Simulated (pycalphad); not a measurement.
All values are pycalphad results on the COST 507 light-alloy database (1999) (1 atm), not direct measurements. The data set is of 1999 and partly superseded. Amounts are mole fractions of atoms.

### Question
Give the equilibrium state of Zn-38.08Sn (wt.%) at 197 °C.

### Answer
hcp (Zn), fraction 0.746, with 0.08 Sn wt.%; bct (Sn), fraction 0.254, with 99.68 Sn wt.%.

### Question
Give the equilibrium state of Zn-38.08Sn (wt.%) at 207 °C.

### Answer
```
T = 480.00 K, P = 101325 Pa, N = 1 mol of atoms
G = -22427 J/mol, H = 7424 J/mol, S = 62.19 J/(mol K)  (SER reference)
chemical potentials (J/mol): Zn -21194, Sn -26070
phase             fraction      x(Zn)      x(Sn)
HCP_ZN              0.7033     0.9995   0.000538
LIQUID              0.2967     0.1486     0.8514
```

HCP_ZN is hcp (Zn).
